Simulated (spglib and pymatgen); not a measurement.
MnGaH₄O₂F₅: orthorhombic, a = 7.6398 Å, b = 10.9754 Å, c = 6.6651 Å, α = 90.00°, β = 90.00°, γ = 90.00°.

### Question
Give the spacings of the planes (1 3 -1) and (-2 1 1) and the angle between them.

### Answer
d(1 3 -1) = 2.957 Å, d(-2 1 1) = 3.173 Å, angle between normals 107.4°; both lie in the zone [417].

### Question
Compute d for (233) and (101) and their interplanar angle.

### Answer
d(233) = 1.700 Å, d(101) = 5.022 Å, angle between normals 29.6°; both lie in the zone [3 1 -3].

### Question
Give the spacings of the planes (-2 3 2) and (0 -1 3) and the angle between them.

### Answer
d(-2 3 2) = 2.070 Å, d(0 -1 3) = 2.178 Å, angle between normals 60.2°; both lie in the zone [11 6 2].

The structure is the DFT-relaxed one (GGA, GGA+U or r2SCAN) of Materials Project entry mp-510638. By spglib and pymatgen, symprec 0.01 Å.
